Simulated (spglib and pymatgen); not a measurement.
**Pm₃Si in Pm-3m**

Space group Pm-3m (No. 221); a = b = c = 4.739 Å, α = β = γ = 90.00°

```
atom  site  symmetry       x       y       z
----  ----  --------  ------  ------  ------
Pm      3c    4/mm.m  0.0000  0.5000  0.5000
Si      1a      m-3m  0.0000  0.0000  0.0000
```

The cell is strained by +3 % along [010]; perpendicular directions and fractional coordinates are kept.

### Question
Which space group has the crystal after this change?

### Answer
Tetragonal, point group 4/mmm (order 16, from 48), Pearson symbol tP4. Sites in one of the equivalent settings:

Space group P4/mmm (No. 123); a = b = 4.739 Å, c = 4.881 Å, α = β = γ = 90.00°

```csv
atom,site,symmetry,x,y,z
Pm,2e,mmm.,0.0000,0.5000,0.5000
Pm,1c,4/mmm,0.5000,0.5000,0.0000
Si,1a,4/mmm,0.0000,0.0000,0.0000
```

The structure is the DFT-relaxed one (GGA, GGA+U or r2SCAN) of Materials Project entry mp-867165. (spglib and pymatgen; tolerance 0.01 Å.)
